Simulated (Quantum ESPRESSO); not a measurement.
```xyz
1
Lattice="1.5671 1.5671 1.5671 -1.5671 1.5671 1.5671 -1.5671 -1.5671 1.5671" Properties=species:S:1:pos:R:3 pbc="T T T"
Mo     0.0000     0.0000     0.0000
```

Method of the run: LDA (PZ), GBRV 1.5 ultrasoft (LDA) pseudopotentials (plane waves; Quantum ESPRESSO).

The set-up and first iterations of a Quantum ESPRESSO log for Mo (Im-3m, 1 atom in the cell):

```
     Message from routine iosys:
     BEWARE:  force calculation with tetrahedra (not recommanded)
     Message from routine iosys:
     BEWARE: stress calculation with tetrahedra (not recommanded)
     [opt_tetra]  Optimized tetrahedron method is used.
     G-vector sticks info
     --------------------
     sticks:   dense  smooth     PW     G-vecs:    dense   smooth      PW
     Sum         627     315    103                10005     3559     683

     bravais-lattice index     =            3
     lattice parameter (alat)  =       5.9229  a.u.
     unit-cell volume          =     103.8885 (a.u.)^3
     number of atoms/cell      =            1
     number of atomic types    =            1
     number of electrons       =        14.00
     number of Kohn-Sham states=           11
     kinetic-energy cutoff     =      40.0000  Ry
     charge density cutoff     =     320.0000  Ry
     scf convergence threshold =      1.0E-09
   [... lines left out ...]
               a(1) = (   0.500000   0.500000   0.500000 )
               a(2) = (  -0.500000   0.500000   0.500000 )
               a(3) = (  -0.500000  -0.500000   0.500000 )

     reciprocal axes: (cart. coord. in units 2 pi/alat)
               b(1) = (  1.000000  0.000000  1.000000 )
               b(2) = ( -1.000000  1.000000  0.000000 )
               b(3) = (  0.000000 -1.000000  1.000000 )

     ./mo_lda_v1.uspp.F.UPF
     Pseudo is Ultrasoft + core correction, Zval = 14.0
     Using radial grid of  889 points,  6 beta functions with:
     Q(r) pseudized with  6 coefficients,  rinner =    1.000   1.000   1.000
                                                       1.000   1.000

     atomic species   valence    mass     pseudopotential
     Mo               14.00    95.95000     Mo( 1.00)

     48 Sym. Ops., with inversion, found

   Cartesian axes

     site n.     atom                  positions (alat units)
         1        Mo     tau(   1) = (   0.0000000   0.0000000   0.0000000  )

     number of k points=   104 (tetrahedron method)

     Number of k-points >= 100: set verbosity='high' to print them.

     Dense  grid:    10005 G-vectors     FFT dimensions: (  30,  30,  30)

     Smooth grid:     3559 G-vectors     FFT dimensions: (  24,  24,  24)

     Initial potential from superposition of free atoms

     starting charge      13.9991, renormalised to      14.0000
     Self-consistent Calculation

     iteration #  1     ecut=    40.00 Ry     beta= 0.70

     Threshold (ethr) on eigenvalues was too large:
     Diagonalizing with lowered threshold

     negative rho (up, down):  5.870E-05 0.000E+00

     total energy              =    -139.48586575 Ry
     estimated scf accuracy    <       0.03847400 Ry

     iteration #  2     ecut=    40.00 Ry     beta= 0.70

     negative rho (up, down):  5.349E-05 0.000E+00

     total energy              =    -139.49628807 Ry
     estimated scf accuracy    <       0.00422961 Ry

     iteration #  3     ecut=    40.00 Ry     beta= 0.70

     negative rho (up, down):  5.342E-05 0.000E+00

     total energy              =    -139.49697131 Ry
     estimated scf accuracy    <       0.00007091 Ry
```

**Question.** How does the run end?

**Answer.** The run ended unconverged after 100 iterations. It gives no final result for the task that was set. The log goes on:

```
   [... 95 blocks of this kind left out ...]

     iteration # 99     ecut=    40.00 Ry     beta= 0.70

     negative rho (up, down):  5.372E-05 0.000E+00

     total energy              =    -139.49698401 Ry
     estimated scf accuracy    <          4.2E-09 Ry

     iteration #100     ecut=    40.00 Ry     beta= 0.70

     negative rho (up, down):  5.372E-05 0.000E+00

     total energy              =    -139.49698401 Ry
     estimated scf accuracy    <          4.1E-09 Ry
     End of self-consistent calculation

     convergence NOT achieved after 100 iterations: stopping

   JOB DONE.
```

The starting cell has typed, rounded lattice constants, without a prior relaxation at this level. Its lattice was rescaled by up to half a per cent.

The run was DFT, LDA (PZ), plane waves, GBRV 1.5 ultrasoft (LDA) pseudopotentials. Main settings of its input:

```
key                               value
-----------  --------------------------
ecutwfc                           40 Ry
ecutrho                          320 Ry
occupations              tetrahedra_opt
potentials   {Mo: mo_lda_v1.uspp.F.UPF}
K_POINTS       automatic 14 14 14 0 0 0
conv_thr                       1e-09 Ry
```
